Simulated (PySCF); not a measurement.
Gas-phase reaction: SbI3 + 6 Cl ⇌ SbCl3 + 3 ICl

Energies from PySCF (xtb for GFN2), thermal terms from the rigid-rotor harmonic-oscillator model, ideal gas at 1 bar. † marks an energy on the PBE0/def2-TZVP geometry and frequencies; other levels use their own. MP2 and CCSD(T) freeze the core. Open shells (unrestricted): Cl (multiplicity 2); the rest are closed-shell singlets. GFN2 has no spin-polarisation term. Spin-orbit splitting is ignored; it lowers the true energy and changes the entropy of Cl. B3LYP is the form with VWN-RPA correlation. I, Sb: scalar-relativistic def2 core potential, no spin-orbit coupling. MP2 isn't extrapolated to the basis-set limit. CCSD(T) isn't extrapolated to the basis-set limit.

| level | ΔH°(298 K), kJ |
|---|---|
| B3LYP/def2-TZVP† | -927 |
| CCSD(T)/def2-SVP† | -729 |
| CCSD(T)/def2-TZVPP† | -889 |
| GFN2-xTB | -1038 |
| HF/def2-TZVP† | -487 |
| MP2/def2-SVP† | (withheld) |
| MP2/def2-TZVPP† | (withheld) |
| PBE0/def2-QZVP† | -977 |
| PBE0/def2-SVP† | (withheld) |
| r2SCAN/def2-TZVP† | (withheld) |

### Question
Complete the blanks.

### Answer

- MP2/def2-SVP†, ΔH°(298 K), kJ: -752
- MP2/def2-TZVPP†, ΔH°(298 K), kJ: -939
- PBE0/def2-SVP†, ΔH°(298 K), kJ: -888
- r2SCAN/def2-TZVP†, ΔH°(298 K), kJ: -974
